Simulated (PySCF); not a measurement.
Homolysis of single bonds, series Al Cl-H. All species are isolated molecules in the gas phase. Strings in code marks are SMILES.

All values below come from PBE-D3(BJ)/def2-TZVP // TPSSh-D3(BJ)/def2-TZVP in PySCF. 

| species | dipole moment (D) |
|---|---|
| whole molecule (`[Cl][Al]([Cl])[Cl]`) | 0.00 |
| radical fragment (`[Cl][Al][Cl]`) | 1.36 |
| whole molecule (`[Cl][AlH][Cl]`) | … |
| radical fragment (`[AlH][Cl]`) | 1.40 |
| whole molecule (`[Cl][AlH2]`) | 1.15 |
| radical fragment (`[AlH2]`) | 0.39 |
| whole molecule (`[AlH3]`) | 0.00 |

Question: Fill in the missing entries.

Answer: 
- whole molecule (`[Cl][AlH][Cl]`), dipole moment (D): 0.95
